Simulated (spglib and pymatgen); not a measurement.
Simulated powder pattern, Cu Kα1, λ = 1.54056 Å (kinematic, ideal powder, no thermal factors, no anomalous dispersion; the 14 strongest lines at most, above 1 %, up to 2θ = 90°):

```json
[
 {"2θ (°)": "27.19", "I/Imax (%)": "22"},
 {"2θ (°)": "28.82", "I/Imax (%)": "27"},
 {"2θ (°)": "36.63", "I/Imax (%)": "100"},
 {"2θ (°)": "40.03", "I/Imax (%)": "59"},
 {"2θ (°)": "42.08", "I/Imax (%)": "64"},
 {"2θ (°)": "48.04", "I/Imax (%)": "8.5"},
 {"2θ (°)": "49.07", "I/Imax (%)": "9.3"},
 {"2θ (°)": "49.32", "I/Imax (%)": "21"},
 {"2θ (°)": "58.58", "I/Imax (%)": "9.4"},
 {"2θ (°)": "64.26", "I/Imax (%)": "27"},
 {"2θ (°)": "66.79", "I/Imax (%)": "34"},
 {"2θ (°)": "77.68", "I/Imax (%)": "20"},
 {"2θ (°)": "80.03", "I/Imax (%)": "7.8"},
 {"2θ (°)": "83.90", "I/Imax (%)": "10.0"}
]
```

### Question
Pick the candidate that matches the pattern.
(A) HfVSi, P4/nmm, origin choice 1 (No. 129), a = b = 3.6475 Å, c = 7.1390 Å, α = β = γ = 90.00°
(B) HfSiOs, P-62m (No. 189), a = b = 6.5550 Å, c = 3.6924 Å, α = β = 90.00°, γ = 120.00°
(C) Er(SiOs)2, I4/mmm (No. 139), a = b = 4.1629 Å, c = 9.5176 Å, α = β = γ = 90.00°
(D) NdSi3Os, I4mm (No. 107), a = b = 4.2427 Å, c = 9.9401 Å, α = β = γ = 90.00°

### Answer
B, HfSiOs, P-62m (No. 189), a = b = 6.5550 Å, c = 3.6924 Å, α = β = 90.00°, γ = 120.00°

Other candidates: HfVSi, DFT-relaxed, Materials Project mp-1018720; NdSi3Os, DFT-relaxed, Materials Project mp-1068775; Er(SiOs)2, DFT-relaxed, Materials Project mp-3958.

Structure: Materials Project mp-1079323, relaxed with DFT. (spglib and pymatgen; tolerance 0.01 Å.)
